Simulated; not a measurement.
Surface: Si(111) 1x1 surface, 6 top atoms, 3 bilayers, bottom bilayer H-capped and fixed, every top atom capped by H; cell 11.5 x 6.6 Å; two neighbouring H replaced by SH; about 7 Å thick over the host's atoms, 18 atoms held. Method: PBE-D3(BJ) (plane waves to 420 eV, PAW). Sampling: 1x2x1 k points. The slab states were run without spin polarisation. A thicker slab, a larger cell or a denser mesh can move such energies by a tenth of an eV or more. No zero-point or entropy terms are included. Each state was relaxed from one prepared geometry.

End state of this step: the surface fragment of TMB exchanges a second ligand with a neighbouring S-H group. Atoms near the product:

```
atom     x (Å)  y (Å)   z (Å)
------  ------  -----  ------
Si(0)    0.009  0.036   9.535
H(14)    0.022  0.054  11.036
Si(30)  -3.845  0.034   9.533
H(44)   -3.863  0.047  11.033
H(45)   -1.915  3.351  11.040
S(46)   -5.967  3.409  11.635
H(49)   -1.496  2.315  13.502
B(a0)   -7.664  3.375  12.302
C(a5)   -2.225  1.512  13.353
H(a6)   -3.175  1.937  13.011
H(a7)   -2.382  0.977  14.295
H(a8)   -1.844  0.815  12.599
C(a9)   -7.662  3.296  13.881
H(a10)  -6.760  3.736  14.327
H(a11)  -8.548  3.767  14.329
H(a12)  -7.681  2.235  14.177
```

**Question.** What energy does it take to move CH4 into the gas, one a cell, with the surface relaxed behind it, and what are its closest contacts before it leaves?

**Answer.** 0.14 eV. Its closest contacts to the rest of the cell: H(a8)...H(14) 2.55 Å, H(a8)...H(44) 2.67 Å, H(49)...H(45) 2.70 Å.

Here TMB is trimethylboron.
